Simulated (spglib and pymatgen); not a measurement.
**Rb$_{3}$BS$_{3}$ in P2₁/c**

Space group P2₁/c (No. 14); a = 10.4191 Å, b = 6.4113 Å, c = 13.1236 Å, α = γ = 90.00°, β = 104.62°

```tsv
atom	site	symmetry	x	y	z
Rb	4e	1	0.7492	0.1427	0.0080
Rb	4e	1	0.0279	0.2146	0.3591
Rb	4e	1	0.4048	0.0634	0.3040
B	4e	1	0.2342	0.3832	0.1278
S	4e	1	0.7140	0.0764	0.2663
S	4e	1	0.0903	0.2140	0.1221
S	4e	1	0.3307	0.3536	0.0299
```

Problem. Expand the sites to the full conventional cell.

Solution. 28 atoms, in fractional coordinates:

| atom | x | y | z |
|---|---|---|---|
| Rb | 0.2508 | 0.6427 | 0.4920 |
| Rb | 0.2508 | 0.8573 | 0.9920 |
| Rb | 0.7492 | 0.1427 | 0.0080 |
| Rb | 0.7492 | 0.3573 | 0.5080 |
| Rb | 0.0279 | 0.2146 | 0.3591 |
| Rb | 0.0279 | 0.2854 | 0.8591 |
| Rb | 0.9721 | 0.7146 | 0.1409 |
| Rb | 0.9721 | 0.7854 | 0.6409 |
| Rb | 0.4048 | 0.0634 | 0.3040 |
| Rb | 0.4048 | 0.4366 | 0.8040 |
| Rb | 0.5952 | 0.5634 | 0.1960 |
| Rb | 0.5952 | 0.9366 | 0.6960 |
| B | 0.2342 | 0.1168 | 0.6278 |
| B | 0.2342 | 0.3832 | 0.1278 |
| B | 0.7658 | 0.6168 | 0.8722 |
| B | 0.7658 | 0.8832 | 0.3722 |
| S | 0.2860 | 0.5764 | 0.2337 |
| S | 0.2860 | 0.9236 | 0.7337 |
| S | 0.7140 | 0.0764 | 0.2663 |
| S | 0.7140 | 0.4236 | 0.7663 |
| S | 0.0903 | 0.2140 | 0.1221 |
| S | 0.0903 | 0.2860 | 0.6221 |
| S | 0.9097 | 0.7140 | 0.3779 |
| S | 0.9097 | 0.7860 | 0.8779 |
| S | 0.3307 | 0.1464 | 0.5299 |
| S | 0.3307 | 0.3536 | 0.0299 |
| S | 0.6693 | 0.6464 | 0.9701 |
| S | 0.6693 | 0.8536 | 0.4701 |

Coordinates from mp-29977 of the Materials Project (computed, not measured). By spglib and pymatgen, symprec 0.01 Å.
